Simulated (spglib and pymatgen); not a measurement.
# RbLiSO4 in P2₁/c

Space group P2₁/c (No. 14); a = 5.245 Å, b = 8.691 Å, c = 10.405 Å, α = 90.00°, β = 119.91°, γ = 90.00°

| atom | site | symmetry | x | y | z |
|---|---|---|---|---|---|
| Rb | 4e | 1 | 0.0031 | 0.0056 | 0.2707 |
| Li | 4e | 1 | 0.3327 | 0.8204 | 0.0906 |
| S | 4e | 1 | 0.3299 | 0.2058 | 0.0760 |
| O | 4e | 1 | 0.3685 | 0.2518 | 0.4494 |
| O | 4e | 1 | 0.5715 | 0.2724 | 0.2124 |
| O | 4e | 1 | 0.3340 | 0.0377 | 0.0903 |
| O | 4e | 1 | 0.0449 | 0.2659 | 0.0501 |

### Question
How many optical modes are there at Γ, of which symmetry, and which show in IR and Raman spectra?

### Answer
Point group 2/m, 28 atoms in the primitive cell, 84 modes. Γ = 21Ag + 21Bg + 21Au + 21Bu. Acoustic: Au + 2Bu. IR active: 20Au + 19Bu. Raman active: 21Ag + 21Bg. Silent: none. (Labels as in phonopy's character tables, standard setting.)

Coordinates from mp-6211 of the Materials Project (computed, not measured). (spglib and pymatgen; tolerance 0.01 Å.)
